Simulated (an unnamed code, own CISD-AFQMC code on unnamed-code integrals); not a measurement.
HBF, SMILES `[BH-]F` (excited triplet) (charge -1, multiplicity 3). This triplet is an excited state, 0.69 eV above the relaxed singlet at the level composite: frozen-core CCSD(T) with HF/aug-cc-pVQZ and the correlation energy extrapolated as X^-3 from aug-cc-pVTZ and aug-cc-pVQZ, plus CCSDT(Q) minus CCSD(T) in aug-cc-pVDZ // PBE0-D3(BJ)/def2-TZVPD (unnamed code).

Cartesian coordinates (Å):
```xyz
3

B     -0.0873     0.4228     0.0000
F      1.1790    -0.1614     0.0000
H     -1.0917    -0.2615     0.0000
```
Charge -1, spin multiplicity 3.

Frozen-core correlation energies in aug-cc-pVDZ at a geometry from PBE0-D3(BJ)/def2-TZVPD, on an HF energy of -124.66186 Ha (<S^2> = 2.00). Wave-function levels are from the unnamed code, the walk from an own CISD-AFQMC code on the unnamed code integrals (time step 0.005/Ha, trial state from CCSD amplitudes, largest double 0.05).

| level | correlation energy (mHa) |
|---|---|
| MP2 | -283.2 |
| CCSD | -297.4 |
| CCSD(T) | -305.2 |
| CCSDT(Q) | -306.4 |

Task: What correlation energy does phaseless AFQMC give, and where does it lie among these levels?

Result: -306.1 ± 0.2 mHa (one standard error). AFQMC minus each level: MP2 -22.9 mHa, CCSD -8.7 mHa, CCSD(T) -0.9 mHa, CCSDT(Q) +0.3 mHa.
